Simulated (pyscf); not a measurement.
Thermochemistry of product channels of F–Al [singlet] + hydrogen fluoride (HF) on the singlet surface, in kcal/mol, from CCSD(T)/def2-TZVPP + ΔMP2(QZVPP) energies (ideal gas, 1 atm, RRHO with modes under 100 cm⁻¹ raised to 100, one conformer, R ln 2 for chiral ones without a mode under 150 cm⁻¹). Single points on ωB97X-D3(BJ)/def2-SVP structures (PySCF, gas phase). MP2 and CC: frozen core, UHF for open shells. ΔMP2 is the change of the MP2 total energy from the triple- to the quadruple-zeta basis.

| products | ΔE | ΔH(298 K) | ΔG(600 K) | ΔG(1200 K) |
|---|---|---|---|---|
| AlH [singlet] + fluorine (F–F) | +191.7 | +188.6 | +188.5 | +188.2 |
| F–AlH–F | -55.6 | -56.4 | -38.5 | -20.9 |

These are energies of the channels, which say nothing of barriers. The CCSD(T) − MP2 part came from the unnamed code, without density fitting, on the same reference.
